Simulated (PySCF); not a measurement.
Gas-phase reaction: 2 SiCl3 + c-Si3H6 = 4 SiHCl + SiH2Cl2

Energies from PySCF (xtb for GFN2), thermal terms from the rigid-rotor harmonic-oscillator model, ideal gas at 1 bar. † marks an energy on the PBE0/def2-TZVP geometry and frequencies; other levels use their own. MP2 and CCSD(T) freeze the core. Open shells (unrestricted): SiCl3 (multiplicity 2); the rest are closed-shell singlets. GFN2 has no spin-polarisation term. c-Si3H6, SiHCl: computed as isolated molecules; such fragments, hydroxides, amides, oligomers or adducts are transient or little studied in the gas. MP2 isn't extrapolated to the basis-set limit. CCSD(T) isn't extrapolated to the basis-set limit.

```csv
level,"ΔH°(298 K), kJ"
BLYP/def2-TZVP†,(withheld)
CCSD(T)/def2-SVP†,(withheld)
CCSD(T)/def2-TZVPP†,(withheld)
GFN2-xTB,-32
MP2/def2-TZVPP†,344
PBE/def2-SVP,(withheld)
PBE0/def2-TZVP,374
ωB97X-V/def2-TZVP†,342
```

Q: What belongs in the gaps?

A: 
- BLYP/def2-TZVP†, ΔH°(298 K), kJ: 235
- CCSD(T)/def2-SVP†, ΔH°(298 K), kJ: 270
- CCSD(T)/def2-TZVPP†, ΔH°(298 K), kJ: 290
- PBE/def2-SVP, ΔH°(298 K), kJ: 361
